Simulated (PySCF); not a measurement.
Gas-phase reaction: 2 CS₂ + 5 H₂ ⇌ 4 H₂S + C₂H₂ (acetylene)

Computed with PySCF and rigid-rotor harmonic-oscillator thermochemistry at 1 bar. Table values come from the NASA 1993 polynomials. † marks an energy on the PBE0/def2-TZVP geometry and frequencies; other levels use their own. CCSD(T) freezes the core. 6-31G* has spherical d functions here. All species are closed-shell singlets. B3LYP is the form with VWN-RPA correlation. CCSD(T) isn't extrapolated to the basis-set limit; its ΔH°(298 K) is -84.2 kJ in def2-SVP and -86.7 kJ in def2-TZVPP. The harmonic model lacks anharmonicity and excited electronic states, which grow with temperature; levels with a mode under 35 cm⁻¹ are left out.

```json
[
 {"level": "table", "ΔH°(298 K), kJ": "-87.7", "minus table": "-", "ΔG°(800 K), kJ": "11.1"},
 {"level": "B3LYP/6-31G*", "ΔH°(298 K), kJ": "13.8", "minus table": "101.5", "ΔG°(800 K), kJ": "109.9"},
 {"level": "B3LYP/def2-TZVP†", "ΔH°(298 K), kJ": "-46.0", "minus table": "41.7", "ΔG°(800 K), kJ": "51.2"},
 {"level": "CCSD(T)/def2-TZVPP†", "ΔH°(298 K), kJ": "-86.7", "minus table": "1.0", "ΔG°(800 K), kJ": "10.5"},
 {"level": "HF/def2-TZVP†", "ΔH°(298 K), kJ": "-211.1", "minus table": "-123.4", "ΔG°(800 K), kJ": "-113.9"},
 {"level": "PBE/def2-TZVP†", "ΔH°(298 K), kJ": "-5.6", "minus table": "82.1", "ΔG°(800 K), kJ": "91.6"},
 {"level": "PBE0/def2-SVP†", "ΔH°(298 K), kJ": "-98.3", "minus table": "-10.6", "ΔG°(800 K), kJ": "-1.1"}
]
```
